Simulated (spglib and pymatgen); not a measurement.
## Ca(SiAu)$_{2}$ in I4/mmm

Space group I4/mmm (No. 139); a = 4.333 Å, b = 4.333 Å, c = 10.050 Å, α = 90.00°, β = 90.00°, γ = 90.00°

```
atom  site  symmetry       x       y       z
----  ----  --------  ------  ------  ------
Ca      2a     4/mmm  0.0000  0.0000  0.0000
Si      4e       4mm  0.0000  0.0000  0.3850
Au      4d      -4m2  0.0000  0.5000  0.2500
```

All Ca atoms are moved by 0.15 Å along [100], the rest is kept.

Problem. Give the symmetry of the changed crystal and its independent sites.

Solution. Orthorhombic, point group mm2 (order 4, from 16), Pearson symbol oI10. Geometry alone; nothing is said of energy. Sites in one of the equivalent settings:

Space group Imm2 (No. 44); a = c = 4.333 Å, b = 10.050 Å, α = β = γ = 90.00°

```json
[
 {"atom": "Ca", "site": "2a", "symmetry": "mm2", "x": "0.0000", "y": "0.0000", "z": "0.9654"},
 {"atom": "Si", "site": "4d", "symmetry": "m..", "x": "0.0000", "y": "0.3850", "z": "0.0000"},
 {"atom": "Au", "site": "4d", "symmetry": "m..", "x": "0.0000", "y": "0.2500", "z": "0.5000"}
]
```

Coordinates from mp-7364 of the Materials Project (computed, not measured). Analysis: spglib and pymatgen, 0.01 Å.
